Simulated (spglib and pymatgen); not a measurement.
Space group I4₁/acd, origin choice 1 (No. 142); a = 10.9959 Å, b = 10.9959 Å, c = 17.9408 Å, α = 90.00°, β = 90.00°, γ = 90.00°

| atom | site | symmetry | x | y | z |
|---|---|---|---|---|---|
| Be | 32g | 1 | 0.1252 | 0.0793 | 0.0643 |
| Cl | 16e | .2. | 0.2500 | 0.1731 | 0.1250 |
| Cl | 16d | 2.. | 0.0000 | 0.0000 | 0.1322 |
| Cl | 32g | 1 | 0.0449 | 0.2101 | 0.0003 |

### Question
How many optical modes are there at Γ, of which symmetry, and which show in IR and Raman spectra?

### Answer
Point group 4/mmm, 48 atoms in the primitive cell, 144 modes. Γ = 8A1g + 9A2g + 8B1g + 9B2g + 19Eg + 8A1u + 9A2u + 8B1u + 9B2u + 19Eu. Acoustic: A2u + Eu. IR active: 8A2u + 18Eu. Raman active: 8A1g + 8B1g + 9B2g + 19Eg. Silent: 9A2g + 8A1u + 8B1u + 9B2u. (Labels as in phonopy's character tables, standard setting.)

### Question
Which tensor components does the point group allow?

### Answer
```
Quantity                                                                               Result
------------------------  -------------------------------------------------------------------
Point group                                                                             4/mmm
Centre of inversion                                                                       yes
Chiral (Sohncke) group                                                                     no
Spontaneous polarisation                                                            forbidden
Dielectric tensor                                       2 independent; non-zero ε11, ε22, ε33
Piezoelectric tensor                                                                 all zero
Elastic tensor            6 independent; non-zero C11, C12, C13, C22, C23, C33, C44, C55, C66
```

(Cartesian frame: a along x, b in the xy plane; Voigt indices.)

Coordinates from mp-570974 of the Materials Project (computed, not measured). Analysis: spglib and pymatgen, 0.01 Å.
